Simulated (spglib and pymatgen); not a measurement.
Space group I4/mmm (No. 139); a = 8.713 Å, b = 8.713 Å, c = 5.185 Å, α = 90.00°, β = 90.00°, γ = 90.00°

```json
[
 {"atom": "Sc", "site": "2a", "symmetry": "4/mmm", "x": "0.0000", "y": "0.0000", "z": "0.0000"},
 {"atom": "Mn", "site": "8f", "symmetry": "..2/m", "x": "0.2500", "y": "0.2500", "z": "0.2500"},
 {"atom": "Al", "site": "8i", "symmetry": "m2m.", "x": "0.0000", "y": "0.3373", "z": "0.0000"},
 {"atom": "Al", "site": "8j", "symmetry": "m2m.", "x": "0.0000", "y": "0.2234", "z": "0.5000"}
]
```

Problem. List all atoms of the conventional cell.

Solution. 26 atoms, in fractional coordinates:

| atom | x | y | z |
|---|---|---|---|
| Sc | 0.0000 | 0.0000 | 0.0000 |
| Sc | 0.5000 | 0.5000 | 0.5000 |
| Mn | 0.2500 | 0.2500 | 0.2500 |
| Mn | 0.2500 | 0.2500 | 0.7500 |
| Mn | 0.2500 | 0.7500 | 0.2500 |
| Mn | 0.2500 | 0.7500 | 0.7500 |
| Mn | 0.7500 | 0.2500 | 0.2500 |
| Mn | 0.7500 | 0.2500 | 0.7500 |
| Mn | 0.7500 | 0.7500 | 0.2500 |
| Mn | 0.7500 | 0.7500 | 0.7500 |
| Al | 0.0000 | 0.3373 | 0.0000 |
| Al | 0.0000 | 0.6627 | 0.0000 |
| Al | 0.1627 | 0.5000 | 0.5000 |
| Al | 0.3373 | 0.0000 | 0.0000 |
| Al | 0.5000 | 0.1627 | 0.5000 |
| Al | 0.5000 | 0.8373 | 0.5000 |
| Al | 0.6627 | 0.0000 | 0.0000 |
| Al | 0.8373 | 0.5000 | 0.5000 |
| Al | 0.0000 | 0.2234 | 0.5000 |
| Al | 0.0000 | 0.7766 | 0.5000 |
| Al | 0.2234 | 0.0000 | 0.5000 |
| Al | 0.2766 | 0.5000 | 0.0000 |
| Al | 0.5000 | 0.2766 | 0.0000 |
| Al | 0.5000 | 0.7234 | 0.0000 |
| Al | 0.7234 | 0.5000 | 0.0000 |
| Al | 0.7766 | 0.0000 | 0.5000 |

Structure: Materials Project mp-31081, relaxed with DFT. By spglib and pymatgen, symprec 0.01 Å.
